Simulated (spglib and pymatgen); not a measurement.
# Sm$_{2}$As$_{4}$O$_{9}$: one structure

```
CELL_PARAMETERS angstrom
      6.82575     0.00000     0.00000
     -1.89822     7.34410     0.00000
     -2.32309    -1.66400     9.17987
ATOMIC_POSITIONS crystal
  Sm 0.24810 0.94220 0.61960
  Sm 0.75190 0.05780 0.38040
  Sm 0.72170 0.53230 0.40740
  Sm 0.27830 0.46770 0.59260
  As 0.67810 0.77200 0.06390
  As 0.32190 0.22800 0.93610
  As 0.17660 0.75900 0.91830
  As 0.82340 0.24100 0.08170
  As 0.74870 0.92070 0.71390
  As 0.25130 0.07930 0.28610
  As 0.80840 0.35080 0.70680
  As 0.19160 0.64920 0.29320
  O  0.72440 0.74900 0.24620
  O  0.27560 0.25100 0.75380
  O  0.31720 0.98440 0.88390
  O  0.68280 0.01560 0.11610
  O  0.60480 0.31980 0.99180
  O  0.39520 0.68020 0.00820
  O  0.13090 0.66060 0.73820
  O  0.86910 0.33940 0.26180
  O  0.84310 0.87060 0.56090
  O  0.15690 0.12940 0.43910
  O  0.49590 0.77440 0.67160
  O  0.50410 0.22560 0.32840
  O  0.37260 0.53970 0.37260
  O  0.62740 0.46030 0.62740
  O  0.09150 0.66810 0.44810
  O  0.90850 0.33190 0.55190
  O  0.36690 0.89620 0.35580
  O  0.63310 0.10380 0.64420
```

### Question
Write the same structure as an XYZ file.

### Answer

```xyz
30
Lattice="6.8258 0.0000 0.0000 -1.8982 7.3441 0.0000 -2.3231 -1.6640 9.1799" Properties=species:S:1:pos:R:3 pbc="T T T"
Sm    -1.5344     5.8886     5.6878
Sm     4.1389    -0.2085     3.4920
Sm     2.9693     3.2313     3.7399
Sm    -0.3649     2.4487     5.4400
As     3.0147     5.5633     0.5866
As    -0.4102     0.1168     8.5933
As    -2.3686     4.0461     8.4299
As     4.9731     1.6340     0.7500
As     1.7043     5.5738     6.5535
As     0.9001     0.1063     2.6264
As     3.2101     1.4002     6.4883
As    -0.6056     4.2799     2.6915
O      2.9509     5.0911     2.2601
O     -0.3464     0.5890     6.9198
O     -1.7569     5.7587     8.1141
O      4.3613    -0.0786     1.0658
O      1.2171     0.6983     9.1046
O      1.3873     4.9818     0.0753
O     -2.0754     3.6231     6.7766
O      4.6798     2.0570     2.4033
O      2.7992     5.4604     5.1490
O     -0.1947     0.2197     4.0309
O      0.3547     4.5697     6.1652
O      2.2497     1.1104     3.0147
O      0.6532     3.3436     3.4204
O      1.9512     2.3365     5.7595
O     -1.6846     4.1610     4.1135
O      4.2891     1.5191     5.0664
O     -0.0234     5.9897     3.2662
O      2.6278    -0.3096     5.9137
```

The structure is the DFT-relaxed one (GGA, GGA+U or r2SCAN) of Materials Project entry mp-4794. Worked out with spglib and pymatgen to 0.01 Å.
